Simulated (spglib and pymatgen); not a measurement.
**TaNiB₂ in Pnma**

Space group Pnma (No. 62); a = 5.9975 Å, b = 3.1077 Å, c = 8.1381 Å, α = 90.00°, β = 90.00°, γ = 90.00°

```tsv
atom	site	symmetry	x	y	z
Ta	4c	.m.	0.1329	0.2500	0.8672
Ni	4c	.m.	0.0008	0.2500	0.3843
B	4c	.m.	0.1717	0.2500	0.1683
B	4c	.m.	0.2410	0.2500	0.5757
```

All B atoms are moved by 0.15 Å along [110], the rest is kept.

**Question.** Which space group has the crystal after this change?

**Answer.** Monoclinic, point group m (order 2, from 8), Pearson symbol mP16. (No energy is implied.) Sites in one of the equivalent settings:

Space group Pc (No. 7); a = 3.108 Å, b = 8.138 Å, c = 5.998 Å, α = β = γ = 90.00°

```
atom  site  symmetry       x       y       z
----  ----  --------  ------  ------  ------
Ta      2a         1  0.7500  0.3828  0.3670
Ta      2a         1  0.2500  0.1172  0.6329
Ni      2a         1  0.2500  0.3657  0.0008
Ni      2a         1  0.7500  0.1343  0.9992
B       2a         1  0.7278  0.0817  0.3061
B       2a         1  0.2278  0.5817  0.1495
B       2a         1  0.7278  0.6743  0.2367
B       2a         1  0.2278  0.1743  0.2188
```

Structure: Materials Project mp-22709, relaxed with DFT. Analysis: spglib and pymatgen, 0.01 Å.
